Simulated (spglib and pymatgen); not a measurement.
Total pair distribution g(r) of the ideal crystal, all pairs weighted alike, broadened by a Gaussian of σ = 0.08 Å:

```
r (Å) | g(r)
      1.7 |  0.00
      1.8 |  0.01
      1.9 | ## 0.19
      2.0 | ############### 1.17
      2.1 | ########################## 1.98
      2.2 | ############################## 2.30
      2.3 | ########################### 2.08
      2.4 | ############ 0.93
      2.5 | ############# 1.00
      2.6 | ########## 0.80
      2.7 | ###### 0.45
      2.8 | ############ 0.94
      2.9 | ############### 1.18
      3.0 | #################### 1.50
      3.1 | ################ 1.21
      3.2 | ############ 0.95
      3.3 | ######## 0.64
      3.4 | ############### 1.15
      3.5 | ################# 1.34
      3.6 | ######### 0.71
      3.7 | ########### 0.85
      3.8 | ########## 0.78
      3.9 | ## 0.19
      4.0 | ###### 0.44
      4.1 | ######################## 1.84
      4.2 | ######################### 1.94
      4.3 | ######### 0.71
      4.4 | ######## 0.63
      4.5 | ############## 1.07
      4.6 | ############ 0.93
      4.7 | ############## 1.04
      4.8 | ############## 1.11
      4.9 | ############## 1.11
      5.0 | ############## 1.06
      5.1 | ############### 1.13
      5.2 | ############### 1.16
      5.3 | ###### 0.49
      5.4 | #### 0.32
      5.5 | ###### 0.48
      5.6 | ######## 0.65
      5.7 | ##################### 1.64
      5.8 | ############################# 2.24
      5.9 | ########################### 2.09
      6.0 | ################ 1.25
```

**Question.** Which structure gives this pair distribution?
(A) ScBiO3, R3c, hexagonal axes (No. 161), a = b = 5.7831 Å, c = 14.6601 Å, α = β = 90.00°, γ = 120.00°
(B) BaScO3, Pm-3m (No. 221), a = b = c = 4.2197 Å, α = β = γ = 90.00°
(C) ScGaO3, P6₃/mmc (No. 194), a = b = 3.2967 Å, c = 11.7651 Å, α = β = 90.00°, γ = 120.00°
(D) Ti3(BiO3)4, Pc (No. 7), a = 16.7462 Å, b = 5.4061 Å, c = 5.4469 Å, α = γ = 90.00°, β = 99.32°

**Answer.** A, ScBiO3, R3c, hexagonal axes (No. 161), a = b = 5.7831 Å, c = 14.6601 Å, α = β = 90.00°, γ = 120.00°

Other candidates: Ti3(BiO3)4, DFT-relaxed, Materials Project mp-723064; ScGaO3, DFT-relaxed, Materials Project mp-754165; BaScO3, DFT-relaxed, Materials Project mp-1183289.

Structure: Materials Project mp-754009, relaxed with DFT. By spglib and pymatgen, symprec 0.01 Å.
